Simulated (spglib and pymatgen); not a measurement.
Input:

```
CELL_PARAMETERS angstrom
      0.00000     5.24335     5.24335
      5.24335     0.00000     5.24335
      5.24335     5.24335     0.00000
ATOMIC_POSITIONS crystal
  Cr 0.11921 0.11921 0.64237
  Cr 0.88079 0.88079 0.35763
  Cr 0.88079 0.35763 0.88079
  Cr 0.11921 0.64237 0.11921
  Cr 0.11921 0.11921 0.11921
  Cr 0.88079 0.88079 0.88079
  Cr 0.35763 0.88079 0.88079
  Cr 0.64237 0.11921 0.11921
  Cr 0.50000 0.15940 0.84060
  Cr 0.50000 0.84060 0.15940
  Cr 0.50000 0.15940 0.50000
  Cr 0.50000 0.84060 0.50000
  Cr 0.15940 0.50000 0.50000
  Cr 0.84060 0.50000 0.50000
  Cr 0.15940 0.50000 0.84060
  Cr 0.84060 0.50000 0.15940
  Cr 0.50000 0.50000 0.15940
  Cr 0.50000 0.50000 0.84060
  Cr 0.84060 0.15940 0.50000
  Cr 0.15940 0.84060 0.50000
  Cr 0.25000 0.25000 0.25000
  Cr 0.75000 0.75000 0.75000
  Cr 0.50000 0.50000 0.50000
  C  0.22223 0.77777 0.22223
  C  0.77777 0.22223 0.77777
  C  0.22223 0.77777 0.77777
  C  0.77777 0.22223 0.22223
  C  0.22223 0.22223 0.77777
  C  0.77777 0.77777 0.22223
```

Question: Determine the space group and list the independent atoms.

Answer: Cubic, point group m-3m, Pearson symbol cF116; the primitive cell holds 29 atoms. Sites, in one of the equivalent choices of origin:

Space group Fm-3m (No. 225); a = b = c = 10.4867 Å, α = β = γ = 90.00°

```csv
atom,site,symmetry,x,y,z
Cr,32f,.3m,0.1192,0.1192,0.1192
Cr,48i,m.m2,0.1703,0.1703,0.5000
Cr,8c,-43m,0.2500,0.2500,0.2500
Cr,4b,m-3m,0.5000,0.5000,0.5000
C,24e,4m.m,0.0000,0.0000,0.2222
```

The structure is the DFT-relaxed one (GGA, GGA+U or r2SCAN) of Materials Project entry mp-723. Worked out with spglib and pymatgen to 0.01 Å.
